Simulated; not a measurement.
Potential energy curve for SMILES [SeH2] (H2Se). The Se1–H3 bond (Se1 also carries H; H3 carries nothing else) is pulled apart rigidly from the PBE0/def2-TZVP optimised geometry.

Levels: RHF/cc-pVDZ; RCCSD = unnamed code with CCSD on RHF/cc-pVDZ, cores with 3d frozen; NEVPT2 = SC NEVPT2 on CASSCF(8,6)/cc-pVDZ, cores with 3d frozen.

Total energies in hartree (comparable only within one method and basis):

```tsv
R / Å	RHF	RCCSD	NEVPT2
1.18	-2400.91523	-2401.06244	-2401.03860
1.27	-2400.94931	-2401.09707	-2401.07347
1.31	-2400.95850	-2401.10656	-2401.08309
1.40	-2400.96947	-2401.11832	-2401.09521
1.42	-2400.97045	-2401.11950	-2401.09648
1.47	-2400.97110	-2401.12069	-2401.09790
1.52	-2400.96961	-2401.11978	-2401.09723
1.58	-2400.96561	-2401.11659	-2401.09434
1.61	-2400.96290	-2401.11432	-2401.09222
1.70	-2400.95267	-2401.10559	-2401.08398
1.86	-2400.92983	-2401.08619	-2401.06552
1.95	-2400.91580	-2401.07461	-2401.05450
2.18	-2400.87983	—	-2401.02826
2.45	-2400.84109	—	-2401.00470
2.68	-2400.81236	—	-2400.99146
2.88	-2400.79061	—	-2400.98402
3.27	-2400.75595	—	-2400.97669
3.63	-2400.73160	—	-2400.97421
3.93	-2400.71583	—	-2400.97341
4.44	-2400.69638	—	-2400.97298
5.13	-2400.68027	—	-2400.97289
```

A dash means that the run gave no value there, or that the column was ended at a point which the program doubted or which failed a test of continuity chosen for this set; such a test can also cut sound points.

The restricted form behind RHF keeps the bonding electrons paired and can't separate into open-shell fragments.
